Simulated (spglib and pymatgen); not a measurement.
Space group Cmcm (No. 63); a = 4.3462 Å, b = 18.5558 Å, c = 4.4268 Å, α = 90.00°, β = 90.00°, γ = 90.00°

| atom | site | symmetry | x | y | z |
|---|---|---|---|---|---|
| Dy | 4c | m2m | 0.0000 | 0.1157 | 0.2500 |
| Co | 4c | m2m | 0.0000 | 0.3217 | 0.2500 |
| Sn | 4c | m2m | 0.0000 | 0.7488 | 0.2500 |
| Sn | 4c | m2m | 0.0000 | 0.4521 | 0.2500 |

Q: List the spots of the zero-order Laue zone for the beam along [112].

A: one of each Friedel pair, out to 0.91 1/Å (kinematic intensities, thin crystal, no double diffraction; above 0.5 % of the strongest):

| hkl | g (1/Å) | d (Å) | I (%) |
|---|---|---|---|
| 1 -1 0 | 0.236 | 4.232 | 3.4 |
| 1 1 -1 | 0.327 | 3.059 | 6.2 |
| 1 -3 1 | 0.361 | 2.772 | 100 |
| 2 -2 0 | 0.473 | 2.116 | 1.7 |
| 1 3 -2 | 0.532 | 1.879 | 3.5 |
| 1 -5 2 | 0.574 | 1.742 | 17 |
| 2 2 -2 | 0.654 | 1.529 | 0.9 |
| 3 -3 0 | 0.709 | 1.411 | 2.0 |
| 2 -6 2 | 0.721 | 1.386 | 5.0 |
| 3 -1 -1 | 0.728 | 1.373 | 1.7 |
| 0 6 -3 | 0.751 | 1.332 | 21 |
| 1 5 -3 | 0.765 | 1.308 | 3.4 |
| 3 -5 1 | 0.775 | 1.291 | 3.3 |
| 1 -7 3 | 0.809 | 1.236 | 6.2 |
| 3 -7 2 | 0.907 | 1.102 | 2.5 |

Coordinates from mp-20579 of the Materials Project (computed, not measured). (spglib and pymatgen; tolerance 0.01 Å.)
